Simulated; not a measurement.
Output of an unnamed-code run (abridged):

```
WARN output.stress: scf.convergence.dr2_threshold = 1e-7 eV (the SCF's general default) is looser than the 1e-9 eV advised for a printed stress (1e-10 eV for …
WARN output.stress: scf.exx.energy_threshold = 1e-6 eV is looser than the 1e-7 eV advised for a stress under a hybrid functional (1e-8 eV for each atom of the …
WARN dft: RAYON_NUM_THREADS=1 ignored (pool sized by the plan → 1); use --threads N
Pseudopotentials: kind: paw
Pseudopotential: Sr, paw, valence charge 10
Pseudopotential: La, paw, valence charge 11
Pseudopotential: Sb, paw, valence charge 15
Pseudopotential: O, paw, valence charge 6
davidson cushion auto → on  (no smearing: the cushion is to keep the highest requested band from converging to the state above it …
Crystal: 10 atoms, lattice volume = 161.328 Å³
Basis set: ecut = 420 eV, 3143 PW (Γ), exchange–correlation on 90×90×90 points (8 copies of the dense FFT grid, shifted against one another)
Bands: 51, of which v1, the nominal top of the filled ones, is band 41 counted from 1 (40 counted from 0)
Symmetry: 48 space group operations
Space group: Fm-3m (ITA 225), of the structure as read, at distance tolerance 5.4e-5 Å
k-points: 4 of 27
PAW frozen core: Sr, regenerated for the run's functional, and the local potential with it
PAW frozen core: La, regenerated for the run's functional, and the local potential with it
PAW frozen core: Sb, regenerated for the run's functional, and the local potential with it
PAW frozen core: O, regenerated for the run's functional, and the local potential with it
Initial density: superposition of atomic densities (neutral atoms: chi_scale 0, normalization atom), corrected by the library's trained network
Initial wavefunctions: pseudopotential atomic-orbital guess
Eigensolver: davidson
Functional: x = pbe(κ = 0.804, μ = 0.2195149727645171), c = pbe(β = 0.06672455060314922), warm-up for x = pbe(κ = 0.804, μ = 0.2195149727645171) + 0.25 (exact − pbe) at short range (hse, ω = 0.20786987370883472 Å⁻¹), c = pbe(β = [...]
   [... inner SCF lines left out ...]
SCF 1 stopped early in 3 iterations: F = -23237.724313 eV  dr2 = 1.40e-4
Functional: x = pbe(κ = 0.804, μ = 0.2195149727645171) + 0.25 (exact − pbe) at short range (hse, ω = 0.20786987370883472 Å⁻¹), c = pbe(β = 0.06672455060314922); HSE06 as pw.x's `hse` composes it (authors' and Libxc's form: `xc: wpbeh`)
Exchange kernel: α = 0.2500, screened, ω = 0.2079 Å⁻¹, Wigner–Seitz truncation, v(0) = 1040.1714 eV·Å³, q-mesh 3×3×3, nearest image of the exchange supercell L = 18.33 Å, pair-density grid 25×25×25, without the augmentation charges, whose exchange [...]
SCF 2 stopped early in 7 iterations: F = -23250.386527 eV  dr2 = 4.20e-6
hybrid outer 1: dexx = +4.587e-2 eV, tail = 1.72e-4 eV
Exchange kernel: α = 0.2500, screened, ω = 0.2079 Å⁻¹, Wigner–Seitz truncation, v(0) = 1040.1714 eV·Å³, q-mesh 3×3×3, nearest image of the exchange supercell L = 18.33 Å, pair-density grid 25×25×25, without the augmentation charges, whose exchange [...]
SCF 3 converged in 5 iterations: F = -23250.384758 eV  dr2 = 6.42e-9
hybrid outer 2: dexx = +4.038e-6 eV, tail = 6.42e-8 eV, Δε = 4.04e-3 eV (about 1.03e-4 eV left of the loop's levels), ΔF = 2.62e-2 eV/Å (tail 4.19e-3)
Exchange kernel: α = 0.2500, screened, ω = 0.2079 Å⁻¹, Wigner–Seitz truncation, v(0) = 1040.1714 eV·Å³, q-mesh 3×3×3, nearest image of the exchange supercell L = 18.33 Å, pair-density grid 25×25×25, without the augmentation charges, whose exchange [...]
SCF 4 converged in 2 iterations: F = -23250.384758 eV  dr2 = 3.90e-10
hybrid outer 3: dexx = +1.644e-9 eV, tail = 8.37e-10 eV, Δε = 5.96e-5 eV (about 8.80e-6 eV left of the loop's levels), ΔF = 8.82e-5 eV/Å (tail 3.55e-4)
the search or the solves at the SCF's close seem to have found levels that the self-consistency loop had missed (the run counts 2) …
hybrid SCF converged: 3 outer / 14 inner (+3 warm-up), last move |dexx| = 1.64e-9 eV, tail = 8.37e-10 eV
Stability not checked (fock_operator)
Free energy (F): -23250.384758 eV
Frozen-core exchange: fock
Harris-Foulkes:  -23250.384758 eV  (|F-HF|=3.64e-11)
Internal energy: -23250.384758 eV  (E = F + TS)
E sigma→0 (E₀):  -23250.384758 eV
Fermi energy:    7.024130 eV
--- Per-component energies (eV) ---
  E_band       = -494.722541
  E_kinetic    = 1948.017276
  E_local      = -5547.178332  (includes V_loc(G=0)·N_el)
  E_nonlocal   = 1149.423926
  E_hartree    = 2059.419439
  E_xc         = -858.335114
  E_vxc        = -907.228128  (∫ρ·V_xc dr)
  E_exx        = -226.565869  (= α·E_x^exact, valence–valence)
  E_paw        = -16338.896946  (= ΣΔE_a)
  E_vpaw       = -803.479114  (= ΣTr[D̂ρ^β])
  E_aug_tail   = 0.014370  (compensation charges beyond the density's cutoff)
  E_ewald      = -5435.234769
  E_core_change = -1.048741  (= ΣΔE_core)
  E_smearing   = -0.000000  (= −TS)
  E_closure    = 0.000003  (closes the sum)
  Σ components = -23250.384758   (vs F -23250.384758, Δ=0.00e0)
--- Forces (eV/Å), atoms counted from 1 ---
  atom   1  Sr     0.00000000     0.00000000    -0.00000000
  atom   2  Sr     0.00000000     0.00000000    -0.00000000
  atom   3  La     0.00000000     0.00000000     0.00000000
  atom   4  Sb     0.00000000     0.00000000    -0.00000000
  atom   5  O     -0.50420192     0.00000000     0.00000000
  atom   6  O      0.50420192    -0.00000000    -0.00000000
  atom   7  O     -0.00000000    -0.50420192    -0.00000000
  atom   8  O      0.00000000     0.50420192     0.00000000
  atom   9  O      0.00000000    -0.00000000    -0.50420192
  atom  10  O      0.00000000     0.00000000     0.50420192
  max |Σ_I F_I| component: 3.33e-16 eV/Å
--- Stress (GPa, compression-positive) ---
       -4.358181      -0.000000      -0.000000
        0.000000      -4.358181       0.000000
        0.000000      -0.000000      -4.358181
  P = ⅓ Tr σ = -4.3582 GPa (-43.582 kbar)
  The stress holds the Pulay correction. Without it, at fixed plane waves, as pw.x and ABINIT print it: P = -4.6867 GPa
--- Band table (eV) ---
  k-point 0: bands = ["-28.9093", "-28.8945", "-23.8875", "-22.5880", "-22.5880", "-22.3168", "-22.3168", "-22.3168", "-12.0161", "-11.3502", "-11.3502", "-11.3502", "-10.0758", "-10.0758", "-9.6568", "-9.6568", "-9.6568", "-9.5865", "-9.5865", [...]
  k-point 1: bands = ["-28.9053", "-28.8979", "-23.8878", "-22.5882", "-22.5882", "-22.3168", "-22.3168", "-22.3167", "-12.3817", "-11.1329", "-11.1329", "-10.9772", "-10.5436", "-10.5436", "-9.5875", "-9.5875", "-9.5139", "-9.5139", "-9.5109", [...]
  k-point 2: bands = ["-28.9051", "-28.8979", "-23.8890", "-22.5879", "-22.5866", "-22.3167", "-22.3167", "-22.3166", "-12.2382", "-11.4644", "-11.4644", "-11.0801", "-10.3623", "-10.0637", "-9.5687", "-9.5633", "-9.5633", "-9.5128", "-9.5128", [...]
  k-point 3: bands = ["-28.9014", "-28.9014", "-23.8891", "-22.5881", "-22.5865", "-22.3167", "-22.3167", "-22.3167", "-12.3717", "-11.4270", "-11.2355", "-11.0670", "-10.4643", "-10.2834", "-9.5809", "-9.5481", "-9.5035", "-9.4836", "-9.4668", [...]
```

The structure:

```
CELL_PARAMETERS angstrom
      0.00000     4.32076     4.32076
      4.32076     0.00000     4.32076
      4.32076     4.32076     0.00000
ATOMIC_POSITIONS crystal
  Sr 0.25000 0.25000 0.25000
  Sr 0.75000 0.75000 0.75000
  La 0.50000 0.50000 0.50000
  Sb 0.00000 0.00000 0.00000
  O  0.76873 0.23127 0.23127
  O  0.23127 0.76873 0.76873
  O  0.23127 0.76873 0.23127
  O  0.76873 0.23127 0.76873
  O  0.23127 0.23127 0.76873
  O  0.76873 0.76873 0.23127
```

Q: What input produced this log?

A: Other spellings and defaults could give the same log, and not every line can be read from it. The input that was run (DFT, HSE06, plane waves, default PAW files made with PBE):

Input for the unnamed code:
```yaml
# Sr2LaSbO6
crystal:
  lattice:
    - [0.00000000, 4.32076000, 4.32076000]
    - [4.32076000, 0.00000000, 4.32076000]
    - [4.32076000, 4.32076000, 0.00000000]
  atoms:
    - { symbol: Sr, position: [0.25000000, 0.25000000, 0.25000000] }
    - { symbol: Sr, position: [0.75000000, 0.75000000, 0.75000000] }
    - { symbol: La, position: [0.50000000, 0.50000000, 0.50000000] }
    - { symbol: Sb, position: [0.00000000, 0.00000000, 0.00000000] }
    - { symbol: O, position: [0.76873000, 0.23127000, 0.23127000] }
    - { symbol: O, position: [0.23127000, 0.76873000, 0.76873000] }
    - { symbol: O, position: [0.23127000, 0.76873000, 0.23127000] }
    - { symbol: O, position: [0.76873000, 0.23127000, 0.76873000] }
    - { symbol: O, position: [0.23127000, 0.23127000, 0.76873000] }
    - { symbol: O, position: [0.76873000, 0.76873000, 0.23127000] }
basis:
  ecutwfc: 420.0 eV
kpoints:
  mp_grid: { grid: [3, 3, 3] }
hamiltonian:
  xc: hse06
  pseudopotentials: { kind: paw }
scf:
  occupations: { method: fixed }
output:
  forces: true
  eigenvalues: true
  stress: true
```

The starting cell comes from a database of computed structures (which also holds hypothetical and non-ambient phases and stackings), without a prior relaxation at this level. Spin-orbit coupling is off. With a pressure of about -4 GPa the cell is away from its equilibrium volume at this level. The unnamed code's pressure includes its estimate of the finite-basis (Pulay) stress.

The unnamed code is an electronic-structure program.
